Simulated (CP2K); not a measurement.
CP2K run on a (111) slab of Sr (cut from a parent of space group no. 225; 2 atoms in the cell): self-consistent single point.

Method of the run: CP2K with PBE, GPW, DZVP-MOLOPT-SR-GTH basis, GTH-PBE potentials (GTH_POTENTIALS).

The change in words: vacuum of 6 angstrom (first run: 14 Å); SURFACE_DIPOLE_CORRECTION: default → T. Reference geometry:
```
Sr
1.0
    4.28631     0.00000     0.00000
    2.14316     3.71205     0.00000
    0.00000     0.00000    17.49971
Sr
2
Direct
  0.00000   0.00000   0.40001
  0.33333   0.33333   0.59999
```

Reference input (self-consistent single point, DFT PBE, GPW, DZVP-MOLOPT-SR-GTH basis, GTH-PBE potentials (GTH_POTENTIALS)): CUTOFF = 500 Ry; REL_CUTOFF = 50 Ry; SMEAR/METHOD = FERMI_DIRAC; ELECTRONIC_TEMPERATURE = 1160.45 K; KPOINTS/SCHEME = MONKHORST-PACK 4 4 1; GAMMA_CENTERED = T; XC_FUNCTIONAL = PBE; Sr/BASIS_SET = DZVP-MOLOPT-SR-GTH; Sr/POTENTIAL = GTH-PBE-q10; METHOD = GPW; EPS_DEFAULT = 1e-10; NGRIDS = 5. This run's input differs from it in these lines:

```diff
@@ -11,2 +11,4 @@
     POTENTIAL_FILE_NAME GTH_POTENTIALS
+    SURFACE_DIPOLE_CORRECTION T
+    SURF_DIP_DIR Z
     &QS
@@ -64,3 +66,3 @@
     &CELL
-      ABC 4.28631200 4.28631193 17.49970800
+      ABC 4.28631200 4.28631193 9.49969700
       ALPHA_BETA_GAMMA 90.00000000 90.00000000 59.99999946
@@ -70,4 +72,4 @@
       SCALED
-      Sr       0.00000000     0.00000000     0.40000700
-      Sr       0.33333300     0.33333300     0.59999300
+      Sr       0.00000000     0.00000000     0.31580000
+      Sr       0.33333300     0.33333300     0.68420000
     &END COORD
```

Output, abridged:

```
 SCF WAVEFUNCTION OPTIMIZATION

  Step     Update method      Time    Convergence         Total energy    Change

 *******************************************************************************
 *   ___                                                                       *
 *  /   \                                                                      *
 * [ABORT]                                                                     *
 *  \___/       Dipole correction needs more vacuum space above the surface    *
 *    |                                                                        *
   [... lines left out ...]
 * / \                                                    surface_dipole.F:207 *
 *******************************************************************************

 ===== Routine Calling Stack =====

            9 calc_dipsurf_potential
            8 qs_ks_build_kohn_sham_matrix
            7 rebuild_ks_matrix
            6 qs_ks_update_qs_env
            5 scf_env_do_scf_inner_loop
            4 scf_env_do_scf
            3 qs_energies
            2 qs_forces
            1 CP2K
Abort(1) on node 0 (rank 0 in comm 0): application called MPI_Abort(MPI_COMM_WORLD, 1) - process 0
```

The program stopped with an error. 

The starting cell has typed, rounded lattice constants, without a prior relaxation at this level. The slab is cut from that crystal, and its faces are unrelaxed. Its lattice was rescaled by up to half a per cent. Values carry the incompleteness of an atom-centred basis.
